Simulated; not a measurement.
Input:
A basis named .json is the Basis Set Exchange file of that set.

Input for the program:
```yaml
crystal:
  periodic: [false, false, false]
  atoms:
    - {symbol: Si, position_ang: [-0.00000000, -0.00000000, -0.63346213]}
    - {symbol: F, position_ang: [0.00000000, 0.00000000, 0.98538554]}
basis:
  gaussian:
    orbitals: aug-cc-pV_D+d_Z.json
magnetization: {spin_polarized: true, initial_magnetization: 1}
correlation: {method: ccsd_t, electrons: outside_noble_gas}
output: {forces: true}
```

Question: Which total energy does the run end on?

Answer: -388.67518 Eh (CCSD(T)/aug-cc-pV(D+d)Z). The basis has 55 functions.
